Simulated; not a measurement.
Defect migration in Rb2PbO2 (P-1): Rb vacancy, charge state -1. Method: PBE, PAW (plane waves to 420 eV).

Cell of 80 host sites held at the relaxed PBE lattice; the Γ point alone; Fermi-Dirac width 0.01 eV, spin-restricted; finite-size errors left in. Energies are static. Spin-orbit coupling is left out. The charge state is imposed; whether it is stable for some Fermi level was not computed. Forms of the defect that were not tried may lie lower. The start lies 0.15 eV above the lowest site run (PBE).

One image of a converged migration path:

```yaml
crystal:
  lattice:
    - [15.38839, 0.01861, 0.00263]
    - [7.68685, 14.00125, -0.03275]
    - [3.55437, -0.91356, 9.98844]
  atoms:
    - { symbol: Rb, position: [0.46035, 0.03145, 0.81980] }
    - { symbol: Rb, position: [0.46387, 0.53536, 0.82345] }
    - { symbol: Rb, position: [0.96063, 0.03576, 0.82392] }
    - { symbol: Rb, position: [0.97435, 0.51761, 0.83283] }
    - { symbol: Rb, position: [0.03598, 0.47158, 0.17723] }
    - { symbol: Rb, position: [0.03633, 0.96425, 0.17727] }
    - { symbol: Rb, position: [0.53873, 0.46452, 0.17702] }
    - { symbol: Rb, position: [0.52653, 0.97982, 0.16973] }
    - { symbol: Rb, position: [0.37573, 0.36262, 0.51631] }
    - { symbol: Rb, position: [0.37979, 0.86654, 0.50697] }
    - { symbol: Rb, position: [0.88797, 0.36162, 0.50555] }
    - { symbol: Rb, position: [0.87935, 0.86548, 0.50691] }
    - { symbol: Rb, position: [0.12486, 0.13623, 0.48286] }
    - { symbol: Rb, position: [0.12044, 0.63277, 0.49450] }
    - { symbol: Rb, position: [0.61596, 0.13624, 0.49218] }
    - { symbol: Rb, position: [0.62060, 0.63404, 0.49466] }
    - { symbol: Rb, position: [0.19931, 0.78332, 0.85767] }
    - { symbol: Rb, position: [0.70322, 0.28325, 0.85599] }
    - { symbol: Rb, position: [0.70059, 0.78121, 0.85956] }
    - { symbol: Rb, position: [0.26285, 0.24003, 0.05198] }
    - { symbol: Rb, position: [0.30092, 0.71605, 0.14380] }
    - { symbol: Rb, position: [0.79633, 0.21713, 0.14445] }
    - { symbol: Rb, position: [0.79925, 0.71861, 0.14119] }
    - { symbol: Rb, position: [0.46782, 0.27732, 0.82713] }
    - { symbol: Rb, position: [0.46894, 0.77172, 0.83058] }
    - { symbol: Rb, position: [0.98401, 0.27351, 0.83694] }
    - { symbol: Rb, position: [0.96607, 0.77412, 0.83035] }
    - { symbol: Rb, position: [0.02862, 0.22453, 0.16901] }
    - { symbol: Rb, position: [0.03148, 0.72789, 0.17025] }
    - { symbol: Rb, position: [0.51908, 0.22691, 0.16472] }
    - { symbol: Rb, position: [0.53391, 0.72537, 0.17087] }
    - { symbol: Pb, position: [0.19782, 0.02181, 0.87810] }
    - { symbol: Pb, position: [0.19903, 0.53663, 0.87649] }
    - { symbol: Pb, position: [0.70197, 0.02917, 0.86948] }
    - { symbol: Pb, position: [0.70225, 0.52821, 0.87713] }
    - { symbol: Pb, position: [0.30277, 0.47896, 0.12423] }
    - { symbol: Pb, position: [0.30155, 0.96106, 0.12560] }
    - { symbol: Pb, position: [0.79218, 0.47321, 0.13424] }
    - { symbol: Pb, position: [0.79710, 0.97188, 0.12321] }
    - { symbol: Pb, position: [0.16482, 0.34622, 0.44339] }
    - { symbol: Pb, position: [0.15171, 0.85130, 0.47419] }
    - { symbol: Pb, position: [0.65145, 0.35221, 0.47608] }
    - { symbol: Pb, position: [0.65259, 0.85117, 0.47166] }
    - { symbol: Pb, position: [0.33550, 0.15370, 0.55330] }
    - { symbol: Pb, position: [0.34825, 0.64818, 0.52737] }
    - { symbol: Pb, position: [0.84884, 0.14764, 0.52492] }
    - { symbol: Pb, position: [0.84771, 0.64819, 0.52944] }
    - { symbol: O, position: [0.03181, 0.10190, 0.98577] }
    - { symbol: O, position: [0.03197, 0.61147, 0.98211] }
    - { symbol: O, position: [0.53541, 0.10620, 0.96493] }
    - { symbol: O, position: [0.53603, 0.60628, 0.98196] }
    - { symbol: O, position: [0.46827, 0.39727, 0.01462] }
    - { symbol: O, position: [0.46820, 0.88825, 0.01834] }
    - { symbol: O, position: [0.95769, 0.39694, 0.04155] }
    - { symbol: O, position: [0.96326, 0.89383, 0.01890] }
    - { symbol: O, position: [0.25256, 0.08198, 0.99580] }
    - { symbol: O, position: [0.25184, 0.60522, 0.99379] }
    - { symbol: O, position: [0.74895, 0.09785, 0.99354] }
    - { symbol: O, position: [0.75454, 0.59510, 0.99471] }
    - { symbol: O, position: [0.24633, 0.41817, 0.01032] }
    - { symbol: O, position: [0.24838, 0.89421, 0.00699] }
    - { symbol: O, position: [0.74942, 0.40248, 0.00687] }
    - { symbol: O, position: [0.74394, 0.90568, 0.00600] }
    - { symbol: O, position: [0.10488, 0.29256, 0.33044] }
    - { symbol: O, position: [0.09577, 0.79732, 0.35731] }
    - { symbol: O, position: [0.59480, 0.30041, 0.35815] }
    - { symbol: O, position: [0.59699, 0.79659, 0.35599] }
    - { symbol: O, position: [0.40502, 0.20245, 0.65475] }
    - { symbol: O, position: [0.40415, 0.70228, 0.64407] }
    - { symbol: O, position: [0.90606, 0.19960, 0.64181] }
    - { symbol: O, position: [0.90317, 0.70302, 0.64493] }
    - { symbol: O, position: [0.34073, 0.24449, 0.37982] }
    - { symbol: O, position: [0.32910, 0.75796, 0.37633] }
    - { symbol: O, position: [0.82825, 0.25894, 0.37536] }
    - { symbol: O, position: [0.82988, 0.75614, 0.37477] }
    - { symbol: O, position: [0.15804, 0.25612, 0.61466] }
    - { symbol: O, position: [0.17086, 0.74156, 0.62526] }
    - { symbol: O, position: [0.67221, 0.24080, 0.62557] }
    - { symbol: O, position: [0.67046, 0.74324, 0.62607] }
```
Cell charge -1.

Problem. Which atoms (counted from 1) feel the largest forces?

Solution. 
```json
[
 {"atom": "20", "element": "Rb", "Fx": "0.14", "Fy": "-0.08", "Fz (eV/Å)": "0.21"},
 {"atom": "68", "element": "O", "Fx": "0.03", "Fy": "0.00", "Fz (eV/Å)": "-0.05"},
 {"atom": "40", "element": "Pb", "Fx": "-0.01", "Fy": "0.04", "Fz (eV/Å)": "-0.02"}
]
```
